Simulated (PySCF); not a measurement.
2,3-dichlorobuta-1,3-diene (C4H4Cl2), SMILES C=C(Cl)C(=C)Cl. Atoms are numbered in the order given.

```xyz
10

C      1.8187     0.4410     0.0000
C      0.4843     0.5564     0.0000
Cl    -0.2295     2.1635     0.0000
C     -0.4843    -0.5564     0.0000
C     -1.8187    -0.4410     0.0000
Cl     0.2295    -2.1635     0.0000
H      2.4550     1.3263     0.0000
H      2.2815    -0.5454     0.0000
H     -2.2815     0.5454     0.0000
H     -2.4550    -1.3263     0.0000
```
Charge 0, spin multiplicity 1.

Geometry: B3LYP-D3(BJ)/def2-SVP. Other conformers were not sampled.

The numbers are results of ωB97X/def2-TZVP (PySCF), not measurements.

ESP charges are fitted to the potential on shells at 1.4 to 2.0 van der Waals radii. Atomic charges (e):

```
atom  Löwdin    IAO  ESP fit  meta-Löwdin  Mulliken
----  ------  -----  -------  -----------  --------
C1     -0.19  -0.30        ?        -0.25     -0.29
C2     -0.46   0.00        ?         0.03      0.05
Cl3     0.39  -0.04        ?        -0.07     -0.08
C4     -0.46   0.00        ?         0.03      0.05
C5     -0.19  -0.30        ?        -0.25     -0.29
Cl6     0.39  -0.04        ?        -0.07     -0.08
H7      0.13   0.17        ?         0.14      0.16
H8      0.13   0.17        ?         0.14      0.16
H9      0.13   0.17        ?         0.14      0.16
H10     0.13   0.17        ?         0.14      0.16
```

Problem. What belongs in the gaps? (Estimate from the structure and the level; the computed values follow.)

Solution. 
- C1, ESP fit: -0.40
- C2, ESP fit: 0.09
- Cl3, ESP fit: -0.08
- C4, ESP fit: 0.09
- C5, ESP fit: -0.40
- Cl6, ESP fit: -0.08
- H7, ESP fit: 0.20
- H8, ESP fit: 0.19
- H9, ESP fit: 0.19
- H10, ESP fit: 0.20

Problem. Give the Mayer and Wiberg (Löwdin basis) orders of the bonds. (Estimate from the structure and the level; the computed values follow.)

Solution. 
| bond | Mayer | Wiberg |
|---|---|---|
| C1–C2 | 1.81 | 2.07 |
| C2–Cl3 | 1.10 | 1.58 |
| C2–C4 | 0.99 | 1.23 |
| C4–C5 | 1.81 | 2.07 |
| C4–Cl6 | 1.10 | 1.58 |
| C1–H7 | 0.97 | 0.88 |
| C1–H8 | 0.95 | 0.87 |
| C5–H9 | 0.95 | 0.87 |
| C5–H10 | 0.97 | 0.88 |
